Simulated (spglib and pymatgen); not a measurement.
Total pair distribution g(r) of the ideal crystal, all pairs weighted alike, broadened by a Gaussian of σ = 0.08 Å:

| r (Å) | g(r) |
|---|---|
| 1.7 | 0.00 |
| 1.8 | 0.07 |
| 1.9 | 0.94 |
| 2.0 | 2.74 |
| 2.1 | 1.73 |
| 2.2 | 0.24 |
| 2.3 | 0.01 |
| 2.4 | 0.00 |
| 2.5 | 0.00 |
| 2.6 | 0.00 |
| 2.7 | 0.00 |
| 2.8 | 0.00 |
| 2.9 | 0.02 |
| 3.0 | 0.26 |
| 3.1 | 1.34 |
| 3.2 | 2.91 |
| 3.3 | 3.25 |
| 3.4 | 2.50 |
| 3.5 | 1.68 |
| 3.6 | 1.04 |
| 3.7 | 0.76 |
| 3.8 | 1.42 |
| 3.9 | 1.38 |
| 4.0 | 1.01 |
| 4.1 | 1.10 |
| 4.2 | 0.57 |
| 4.3 | 0.63 |
| 4.4 | 1.04 |
| 4.5 | 0.68 |
| 4.6 | 0.55 |
| 4.7 | 0.44 |
| 4.8 | 0.34 |
| 4.9 | 0.57 |
| 5.0 | 0.70 |
| 5.1 | 1.23 |
| 5.2 | 1.51 |
| 5.3 | 1.28 |
| 5.4 | 0.83 |
| 5.5 | 0.58 |
| 5.6 | 0.50 |
| 5.7 | 0.80 |
| 5.8 | 1.26 |
| 5.9 | 1.57 |
| 6.0 | 1.43 |

Task: Which structure gives this pair distribution?
A. K4Be3O5, C2/c (No. 15), a = 10.2837 Å, b = 7.2316 Å, c = 10.7223 Å, α = γ = 90.00°, β = 118.06°
B. KCaCl3, Pnma (No. 62), a = 7.5917 Å, b = 10.4579 Å, c = 7.2090 Å, α = β = γ = 90.00°
C. K2BeCl4, Pnma (No. 62), a = 8.7691 Å, b = 6.8283 Å, c = 12.0220 Å, α = β = γ = 90.00°
D. KBeF3, P2₁2₁2₁ (No. 19), a = 4.4536 Å, b = 5.4162 Å, c = 11.9871 Å, α = β = γ = 90.00°

Result: C, K2BeCl4, Pnma (No. 62), a = 8.7691 Å, b = 6.8283 Å, c = 12.0220 Å, α = β = γ = 90.00°

Other candidates: KBeF3, DFT-relaxed, Materials Project mp-1211678; KCaCl3, DFT-relaxed, Materials Project mp-1211643; K4Be3O5, DFT-relaxed, Materials Project mp-28158.

Coordinates from mp-1212143 of the Materials Project (computed, not measured). Worked out with spglib and pymatgen to 0.01 Å.
